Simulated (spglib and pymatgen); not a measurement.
**Ba2ZnSe3 in Pnma**

Space group Pnma (No. 62); a = 9.2261 Å, b = 4.4440 Å, c = 17.8117 Å, α = 90.00°, β = 90.00°, γ = 90.00°

```json
[
 {"atom": "Ba", "site": "4c", "symmetry": ".m.", "x": "0.2487", "y": "0.2500", "z": "0.4563"},
 {"atom": "Ba", "site": "4c", "symmetry": ".m.", "x": "0.0827", "y": "0.7500", "z": "0.2127"},
 {"atom": "Zn", "site": "4c", "symmetry": ".m.", "x": "0.3633", "y": "0.2500", "z": "0.1360"},
 {"atom": "Se", "site": "4c", "symmetry": ".m.", "x": "0.0073", "y": "0.2500", "z": "0.6021"},
 {"atom": "Se", "site": "4c", "symmetry": ".m.", "x": "0.1281", "y": "0.2500", "z": "0.0711"},
 {"atom": "Se", "site": "4c", "symmetry": ".m.", "x": "0.3195", "y": "0.2500", "z": "0.2728"}
]
```

How many optical modes are there at Γ, of which symmetry, and which show in IR and Raman spectra?

Point group mmm, 24 atoms in the primitive cell, 72 modes. Γ = 12Ag + 6B1g + 12B2g + 6B3g + 6Au + 12B1u + 6B2u + 12B3u. Acoustic: B1u + B2u + B3u. IR active: 11B1u + 5B2u + 11B3u. Raman active: 12Ag + 6B1g + 12B2g + 6B3g. Silent: 6Au. (Labels as in phonopy's character tables, standard setting.)

The structure is the DFT-relaxed one (GGA, GGA+U or r2SCAN) of Materials Project entry mp-1190528. By spglib and pymatgen, symprec 0.01 Å.
